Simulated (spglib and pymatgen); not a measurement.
Space group Fd-3m, origin choice 1 (No. 227); a = 7.704 Å, b = 7.704 Å, c = 7.704 Å, α = 90.00°, β = 90.00°, γ = 90.00°

```json
[
 {"atom": "Sr", "site": "8a", "symmetry": "-43m", "x": "0.0000", "y": "0.0000", "z": "0.0000"},
 {"atom": "Rh", "site": "16d", "symmetry": ".-3m", "x": "0.6250", "y": "0.6250", "z": "0.6250"}
]
```

Task: Expand the sites to the full conventional cell.

Result: 24 atoms, in fractional coordinates:

```json
[
 {"atom": "Sr", "x": "0.0000", "y": "0.0000", "z": "0.0000"},
 {"atom": "Sr", "x": "0.0000", "y": "0.5000", "z": "0.5000"},
 {"atom": "Sr", "x": "0.2500", "y": "0.2500", "z": "0.2500"},
 {"atom": "Sr", "x": "0.2500", "y": "0.7500", "z": "0.7500"},
 {"atom": "Sr", "x": "0.5000", "y": "0.0000", "z": "0.5000"},
 {"atom": "Sr", "x": "0.5000", "y": "0.5000", "z": "0.0000"},
 {"atom": "Sr", "x": "0.7500", "y": "0.2500", "z": "0.7500"},
 {"atom": "Sr", "x": "0.7500", "y": "0.7500", "z": "0.2500"},
 {"atom": "Rh", "x": "0.1250", "y": "0.1250", "z": "0.6250"},
 {"atom": "Rh", "x": "0.1250", "y": "0.3750", "z": "0.8750"},
 {"atom": "Rh", "x": "0.1250", "y": "0.6250", "z": "0.1250"},
 {"atom": "Rh", "x": "0.1250", "y": "0.8750", "z": "0.3750"},
 {"atom": "Rh", "x": "0.3750", "y": "0.1250", "z": "0.8750"},
 {"atom": "Rh", "x": "0.3750", "y": "0.3750", "z": "0.6250"},
 {"atom": "Rh", "x": "0.3750", "y": "0.6250", "z": "0.3750"},
 {"atom": "Rh", "x": "0.3750", "y": "0.8750", "z": "0.1250"},
 {"atom": "Rh", "x": "0.6250", "y": "0.1250", "z": "0.1250"},
 {"atom": "Rh", "x": "0.6250", "y": "0.3750", "z": "0.3750"},
 {"atom": "Rh", "x": "0.6250", "y": "0.6250", "z": "0.6250"},
 {"atom": "Rh", "x": "0.6250", "y": "0.8750", "z": "0.8750"},
 {"atom": "Rh", "x": "0.8750", "y": "0.1250", "z": "0.3750"},
 {"atom": "Rh", "x": "0.8750", "y": "0.3750", "z": "0.1250"},
 {"atom": "Rh", "x": "0.8750", "y": "0.6250", "z": "0.8750"},
 {"atom": "Rh", "x": "0.8750", "y": "0.8750", "z": "0.6250"}
]
```

Structure: Materials Project mp-1328, relaxed with DFT. Analysis: spglib and pymatgen, 0.01 Å.
